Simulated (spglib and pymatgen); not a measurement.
The cell below is in an arbitrary setting: basis, origin, orientation and order of atoms are not standard.

```
CELL_PARAMETERS angstrom
      3.16784     6.23071    -6.65953
     10.66725     6.29182    -7.28748
     -3.66927    -6.53946     0.64120
ATOMIC_POSITIONS crystal
  Br 0.45190 0.08768 0.28611
  Br 0.23324 0.80634 0.78611
  Br 0.73324 0.80634 0.72343
  Br 0.95190 0.08768 0.50477
  Br 0.51458 0.52500 0.22343
  Br 0.01458 0.52500 0.00477
  Mo 0.48324 0.80634 0.75477
  Mo 0.98324 0.80634 0.25477
```

### Question
Reduce this cell to its standard setting and name the space group.

### Answer
Hexagonal, point group 6/mmm, Pearson symbol hP8; the primitive cell holds 8 atoms. Sites, in one of the equivalent choices of origin:

Space group P6₃/mcm (No. 193); a = b = 7.5259 Å, c = 6.0471 Å, α = β = 90.00°, γ = 120.00°

```
atom  site  symmetry       x       y       z
----  ----  --------  ------  ------  ------
Mo      2b      -3.m  0.0000  0.0000  0.0000
Br      6g       m2m  0.2813  0.2813  0.7500
```

Structure: Materials Project mp-1205355, relaxed with DFT. Analysis: spglib and pymatgen, 0.01 Å.
